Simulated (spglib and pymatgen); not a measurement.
Space group Fm-3m (No. 225); a = b = c = 10.6595 Å, α = β = γ = 90.00°

```
atom  site  symmetry       x       y       z
----  ----  --------  ------  ------  ------
Rb      8c      -43m  0.2500  0.2500  0.2500
Tl      4a      m-3m  0.0000  0.0000  0.0000
Ag      4b      m-3m  0.5000  0.5000  0.5000
Cl     24e      4m.m  0.0000  0.0000  0.2487
```

### Question
List all atoms of the conventional cell.

### Answer
40 atoms, in fractional coordinates:

| atom | x | y | z |
|---|---|---|---|
| Rb | 0.2500 | 0.2500 | 0.2500 |
| Rb | 0.2500 | 0.2500 | 0.7500 |
| Rb | 0.2500 | 0.7500 | 0.2500 |
| Rb | 0.2500 | 0.7500 | 0.7500 |
| Rb | 0.7500 | 0.2500 | 0.2500 |
| Rb | 0.7500 | 0.2500 | 0.7500 |
| Rb | 0.7500 | 0.7500 | 0.2500 |
| Rb | 0.7500 | 0.7500 | 0.7500 |
| Tl | 0.0000 | 0.0000 | 0.0000 |
| Tl | 0.0000 | 0.5000 | 0.5000 |
| Tl | 0.5000 | 0.0000 | 0.5000 |
| Tl | 0.5000 | 0.5000 | 0.0000 |
| Ag | 0.0000 | 0.0000 | 0.5000 |
| Ag | 0.0000 | 0.5000 | 0.0000 |
| Ag | 0.5000 | 0.0000 | 0.0000 |
| Ag | 0.5000 | 0.5000 | 0.5000 |
| Cl | 0.0000 | 0.0000 | 0.2487 |
| Cl | 0.0000 | 0.0000 | 0.7513 |
| Cl | 0.0000 | 0.2487 | 0.0000 |
| Cl | 0.0000 | 0.2513 | 0.5000 |
| Cl | 0.0000 | 0.5000 | 0.2513 |
| Cl | 0.0000 | 0.5000 | 0.7487 |
| Cl | 0.0000 | 0.7487 | 0.5000 |
| Cl | 0.0000 | 0.7513 | 0.0000 |
| Cl | 0.2487 | 0.0000 | 0.0000 |
| Cl | 0.2487 | 0.5000 | 0.5000 |
| Cl | 0.2513 | 0.0000 | 0.5000 |
| Cl | 0.2513 | 0.5000 | 0.0000 |
| Cl | 0.5000 | 0.0000 | 0.2513 |
| Cl | 0.5000 | 0.0000 | 0.7487 |
| Cl | 0.5000 | 0.2487 | 0.5000 |
| Cl | 0.5000 | 0.2513 | 0.0000 |
| Cl | 0.5000 | 0.5000 | 0.2487 |
| Cl | 0.5000 | 0.5000 | 0.7513 |
| Cl | 0.5000 | 0.7487 | 0.0000 |
| Cl | 0.5000 | 0.7513 | 0.5000 |
| Cl | 0.7487 | 0.0000 | 0.5000 |
| Cl | 0.7487 | 0.5000 | 0.0000 |
| Cl | 0.7513 | 0.0000 | 0.0000 |
| Cl | 0.7513 | 0.5000 | 0.5000 |

Coordinates from mp-1111629 of the Materials Project (computed, not measured). Worked out with spglib and pymatgen to 0.01 Å.
